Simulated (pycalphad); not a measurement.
## Phase fractions of Al-0.55Cu-3.48Li (at.%)

CALPHAD calculation (pycalphad, COST 507 light-alloy database (1999)), 1 atm. These are 1990s assessments: newer ones move some temperatures and phases. Phase fractions are per mole of atoms. Diffusion is slow at the low end, where real alloys seldom reach equilibrium.

```
T (K)  liquid    fcc  ALCULI_T1  ALCULI_T2   ALLI
-----  ------  -----  ---------  ---------  -----
940     1.000      -          -          -      -
900     0.033  0.967          -          -      -
720         -  1.000          -          -      -
680         -    ___        ___          -      -
640         -  0.986      0.014          -      -
600         -  0.976      0.013      0.012      -
560         -  0.955      trace      0.044      -
520         -  0.951          -      0.049      -
480         -  0.950          -      0.050      -
440         -    ___          -      0.050    ___
400         -  0.931          -      0.050  0.019
```

Q: Some entries are withheld; supply them.

A: 
- 680, fcc: 0.994
- 680, ALCULI_T1: 0.006
- 440, fcc: 0.943
- 440, ALLI: 0.007

Database names, with the compositions (at.%) that they take in these runs: ALCULI_T1: Al 50 Cu 25 Li 25; ALCULI_T2: Al 57 Li 32 Cu 11; ALLI: Al 53 Li 47.
